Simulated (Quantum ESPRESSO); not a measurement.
Field gradients of CaS from a PBE PAW density (pw.x of a modified build of Quantum ESPRESSO, JTH datasets) with the all-electron reconstruction of Petrilli and co-workers. The input of pw.x:

```
&CONTROL
  calculation = 'scf'
  prefix = 'x'
  pseudo_dir = './pseudo'
  outdir = './out'
  tprnfor = .true.
/
&SYSTEM
  ibrav = 0
  nat = 2
  ntyp = 2
  ecutwfc = 40
  ecutrho = 160
  occupations = 'fixed'
  nbnd = 12
/
&ELECTRONS
  conv_thr = 1e-11
/
ATOMIC_SPECIES
Ca 40.078 Ca.GGA_PBE-JTH.UPF
S 32.060 S.GGA_PBE-JTH.UPF
CELL_PARAMETERS angstrom
   -0.000000000000     2.838113125000     2.880898750000
    2.838113125000    -0.000000000000     2.880898750000
    2.838113125000     2.838113125000     0.000000000000
ATOMIC_POSITIONS crystal
Ca     0.000000000000     0.000000000000     0.000000000000
S      0.500000000000     0.500000000000     0.500000000000
K_POINTS automatic
7 7 7 0 0 0
```
The cell was made here from a computed Materials Project entry: strained by +1 % along the cube axis and by -0.5 % across it, atoms relaxed (PBE without dispersion, pw.x of Quantum ESPRESSO, symmetry kept). The parent is CaS in Fm-3m; whether this form has been observed was not checked. Stability against distortions was not tested.

Vzz is the sum of three terms, each taken along its main axis: the smooth valence density, the ions (nucleus and frozen core) with the augmentation charges of all other spheres, and the all-electron minus smooth density in the atom's own sphere. The split hangs on the datasets.  Cores are frozen. Against all-electron runs on small test molecules, this scheme's |Vzz| missed by −3 % on S. Ca had no test against all-electron runs.

```json
[
 {"site": "Ca (atom 1)", "smooth valence density": "0.008", "ions and other spheres": "-0.008", "own sphere": "…", "Vzz (a.u.)": "…"},
 {"site": "S (atom 2)", "smooth valence density": "0.015", "ions and other spheres": "-0.011", "own sphere": "…", "Vzz (a.u.)": "…"}
]
```

Task: Complete the blanks.

Result: 
- Ca (atom 1), own sphere: 0.056
- Ca (atom 1), Vzz (a.u.): 0.056
- S (atom 2), own sphere: 0.039
- S (atom 2), Vzz (a.u.): 0.043
